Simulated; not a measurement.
Bond stretch in OH (cation, charge +1), triplet.

Levels: CASSCF(6,5)/cc-pVTZ.

The active space was taken from AVAS on the full valence shells. The lowest solution found at each distance is kept, so the active orbitals can change their character along the curve. Natural occupation numbers of the active orbitals:

```
R / Å               occupations
-----  ------------------------
0.70   2.00 1.99 1.00 1.00 0.01
0.76   2.00 1.99 1.00 1.00 0.01
0.80   2.00 1.99 1.00 1.00 0.01
0.84   2.00 1.99 1.00 1.00 0.01
0.88   2.00 1.99 1.00 1.00 0.02
0.93   2.00 1.98 1.00 1.00 0.02
0.96   2.00 1.98 1.00 1.00 0.02
0.97   2.00 1.98 1.00 1.00 0.02
1.00   2.00 1.98 1.00 1.00 0.02
1.05   2.00 1.97 1.00 1.00 0.03
1.10   2.00 1.97 1.00 1.00 0.03
1.15   2.00 1.96 1.00 1.00 0.04
1.21   2.00 1.96 1.00 1.00 0.04
1.31   2.00 1.94 1.00 1.00 0.06
1.41   2.00 1.93 1.00 1.00 0.07
1.54   2.00 1.91 1.00 1.00 0.10
1.71   2.00 1.87 1.00 1.00 0.13
1.92   2.00 1.81 1.00 1.00 0.19
```
